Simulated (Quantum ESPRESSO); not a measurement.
## Quadrupole interaction in Rb$_{2}$InGaBr$_{6}$

```
GaInRb2Br6
1.0
    0.00000     5.68339     5.68339
    5.68339     0.00000     5.68339
    5.68339     5.68339     0.00000
Rb In Ga Br
2 1 1 6
Direct
  0.75000   0.75000   0.75000
  0.25000   0.25000   0.25000
  0.50000   0.50000   0.50000
  0.00000   0.00000   0.00000
  0.74017   0.25983   0.25983
  0.25983   0.74017   0.74017
  0.25983   0.74017   0.25983
  0.74017   0.25983   0.74017
  0.25983   0.25983   0.74017
  0.74017   0.74017   0.25983
```
The geometry is a computed Materials Project entry, not a measured one. It is Rb2InGaBr6 in Fm-3m; whether this form has been observed was not checked. Stability against distortions was not tested.

Computed: field gradients by the PAW reconstruction of the field gradient on a scalar-relativistic PBE ground state (a modified build of Quantum ESPRESSO, JTH datasets), 20 Ha, k-mesh 4×4×4 through Γ.

```json
[
 {"site": "Rb (atoms 1, 2)", "site symmetry": "-43m", "Vzz (a.u.)": "0", "η_Q": "–", "∣C_Q∣ (MHz)": "0 (⁸⁵Rb)"},
 {"site": "In (atom 3)", "site symmetry": "m-3m", "Vzz (a.u.)": "0", "η_Q": "–", "∣C_Q∣ (MHz)": "0 (¹¹⁵In)"},
 {"site": "Ga (atom 4)", "site symmetry": "m-3m", "Vzz (a.u.)": "0", "η_Q": "–", "∣C_Q∣ (MHz)": "0 (⁶⁹Ga)"},
 {"site": "Br (atoms 5, 6, 7, 8, 9, 10)", "site symmetry": "4mm", "Vzz (a.u.)": "3.072", "η_Q": "0.00", "∣C_Q∣ (MHz)": "226 (⁷⁹Br)"}
]
```

Quadrupole moments taken as inputs (sizes, barn, from the tables of PySCF and pymatgen): ⁸⁵Rb 0.276, ¹¹⁵In 0.77, ⁶⁹Ga 0.171, ⁷⁹Br 0.313.

Principal values are ordered |Vxx| ≤ |Vyy| ≤ |Vzz|, η = (Vxx − Vyy)/Vzz, and C_Q = eQVzz/h is given by its size. Cores are frozen. Against all-electron runs on small test molecules, this scheme's |Vzz| missed by −5 % on Br. Static lattice: thermal averaging is not included.
